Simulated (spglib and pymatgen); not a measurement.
Simulated powder pattern, Cu Kα1, λ = 1.54056 Å (kinematic, ideal powder, no thermal factors, no anomalous dispersion; the 14 strongest lines at most, above 1 %, up to 2θ = 90°):

```tsv
2θ (°)	I/Imax (%)
16.75	53
17.46	24
19.54	43
27.13	42
27.76	100
28.29	95
28.40	35
32.92	19
39.68	65
40.42	32
48.34	22
49.37	28
49.57	35
50.54	26
```

Q: Pick the candidate that matches the pattern.
A) K3YF6, P2₁/c (No. 14), a = 6.2823 Å, b = 6.5670 Å, c = 10.7795 Å, α = γ = 90.00°, β = 124.17°
B) K2ZrF6, C2/c (No. 15), a = 6.5426 Å, b = 11.3894 Å, c = 6.9419 Å, α = γ = 90.00°, β = 90.53°
C) NaYF4, P1 (No. 1), a = 5.9463 Å, b = 6.8929 Å, c = 6.8983 Å, α = 61.41°, β = 64.53°, γ = 64.49°
D) YSeF, P2₁/m (No. 11), a = 9.9804 Å, b = 4.0943 Å, c = 13.0686 Å, α = γ = 90.00°, β = 105.06°

A: A, K3YF6, P2₁/c (No. 14), a = 6.2823 Å, b = 6.5670 Å, c = 10.7795 Å, α = γ = 90.00°, β = 124.17°

Other candidates: NaYF4, DFT-relaxed, Materials Project mp-1220768; K2ZrF6, DFT-relaxed, Materials Project mp-5450; YSeF, DFT-relaxed, Materials Project mp-696195.

Structure: Materials Project mp-13230, relaxed with DFT. By spglib and pymatgen, symprec 0.01 Å.
